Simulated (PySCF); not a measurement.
Gas-phase reaction: 4 CH₃Cl + 3 C₄H₆ (butadiene) ⇌ CCl₄ + 5 C₃H₆ (propylene)

Computed with PySCF (xtb for GFN2) and rigid-rotor harmonic-oscillator thermochemistry at 1 bar. The comparison is the NASA 1993 polynomial table, which mixes measured and estimated data. † marks an energy on the PBE0/def2-TZVP geometry and frequencies; other levels use their own. MP2 and CCSD(T) freeze the core. All species are closed-shell singlets. MP2 isn't extrapolated to the basis-set limit. CCSD(T) isn't extrapolated to the basis-set limit.

```tsv
level	ΔH°(298 K), kJ
table	0.6
BLYP/def2-TZVP†	?
CCSD(T)/def2-SVP†	?
GFN2-xTB	-77.8
HF/def2-TZVP†	?
MP2/def2-SVP†	-40.6
MP2/def2-TZVPP†	-12.0
LDA/def2-TZVP†	?
```

Problem. Complete the blanks.

Solution. 
- BLYP/def2-TZVP†, ΔH°(298 K), kJ: 48.1
- CCSD(T)/def2-SVP†, ΔH°(298 K), kJ: -21.9
- HF/def2-TZVP†, ΔH°(298 K), kJ: 69.0
- LDA/def2-TZVP†, ΔH°(298 K), kJ: -60.1
